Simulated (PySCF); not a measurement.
Gas-phase reaction: 3 GaH₂Cl = GaCl₂ + Cl + Ga₂H₆

Computed with PySCF and rigid-rotor harmonic-oscillator thermochemistry at 1 bar. † marks an energy on the PBE0/def2-TZVP geometry and frequencies. MP2 and CCSD(T) freeze the core. Open shells (unrestricted): GaCl₂ (multiplicity 2), Cl (multiplicity 2, electronic degeneracy 6); the rest are closed-shell singlets. Spin-orbit splitting is ignored; it lowers the true energy and changes the entropy of Cl. Ga: all electrons, no relativistic terms. GaH₂Cl, GaCl₂, Ga₂H₆: computed as isolated molecules; such fragments, hydroxides, amides, oligomers or adducts are transient or little studied in the gas. MP2 isn't extrapolated to the basis-set limit; its ΔH°(298 K) is 343.5 kJ in def2-SVP and 352.2 kJ in def2-TZVPP. CCSD(T) isn't extrapolated to the basis-set limit; its ΔH°(298 K) is 327.2 kJ in def2-SVP and 331.3 kJ in def2-TZVPP. The harmonic model lacks anharmonicity and excited electronic states, which grow with temperature; levels with a mode under 35 cm⁻¹ are left out. Soft modes under 120 cm⁻¹ make the harmonic entropy rough for GaCl₂.

ΔH° and ΔS° at 298 K: CCSD(T)/def2-TZVPP† 331 kJ, -26 J/K; M06-2X/def2-TZVP† 339 kJ, -26 J/K; MP2/def2-TZVPP† 352 kJ, -26 J/K.

### Question
With the heat capacities included, give log10 K (1 bar) at 500, 600, 800, 1600, 2500 K from CCSD(T)/def2-TZVPP†, M06-2X/def2-TZVP†, MP2/def2-TZVPP†.

### Answer
| T (K) | CCSD(T)/def2-TZVPP† | M06-2X/def2-TZVP† | MP2/def2-TZVPP† |
|---|---|---|---|
| 500 | -35.9 | -36.8 | -38.1 |
| 600 | -30.1 | -30.8 | -32.0 |
| 800 | -22.9 | -23.4 | -24.2 |
| 1600 | -11.8 | -12.1 | -12.5 |
| 2500 | -7.7 | -7.9 | -8.1 |
